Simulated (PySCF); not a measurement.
Gas-phase reaction: 2 SiCl3NH2 + 2 NH3 + 2 SiH3 = 4 SiH2ClNH2 + Cl2

Computed with PySCF (xtb for GFN2) and rigid-rotor harmonic-oscillator thermochemistry at 1 bar. † marks an energy on the PBE0/def2-TZVP geometry and frequencies; other levels use their own. 6-31G* has spherical d functions here. Open shells (unrestricted): SiH3 (multiplicity 2); the rest are closed-shell singlets. GFN2 has no spin-polarisation term. B3LYP is the form with VWN-RPA correlation. SiCl3NH2, SiH2ClNH2: computed as isolated molecules; such fragments, hydroxides, amides, oligomers or adducts are transient or little studied in the gas. The harmonic model lacks anharmonicity and excited electronic states, which grow with temperature; levels with a mode under 35 cm⁻¹ are left out. Internal rotation in SiCl3NH2, SiH2ClNH2 is treated as a harmonic vibration of one conformer, which makes the entropy rough.

ΔH° and ΔS° at 298 K: B3LYP/6-31G* -83 kJ, -140 J/K; B3LYP/def2-TZVP† -83 kJ, -139 J/K; GFN2-xTB -361 kJ, -131 J/K; M06-2X/def2-TZVP† -76 kJ, -139 J/K; PBE/def2-SVP -48 kJ, -143 J/K; PBE/def2-TZVP† -63 kJ, -139 J/K.

### Question
With the heat capacities included, give log10 K (1 bar) at 1000, 1200, 1600, 1800, 2000 K from B3LYP/6-31G*, B3LYP/def2-TZVP†, GFN2-xTB, M06-2X/def2-TZVP†, PBE/def2-SVP, PBE/def2-TZVP†.

### Answer
```tsv
T (K)	B3LYP/6-31G*	B3LYP/def2-TZVP†	GFN2-xTB	M06-2X/def2-TZVP†	PBE/def2-SVP	PBE/def2-TZVP†
1000	-3.0	-3.0	12.2	-3.3	-5.0	-4.0
1200	-3.7	-3.6	9.2	-3.9	-5.3	-4.5
1600	-4.4	-4.4	5.5	-4.6	-5.7	-5.0
1800	-4.6	-4.6	4.2	-4.8	-5.8	-5.2
2000	-4.8	-4.7	3.3	-4.9	-5.8	-5.3
```
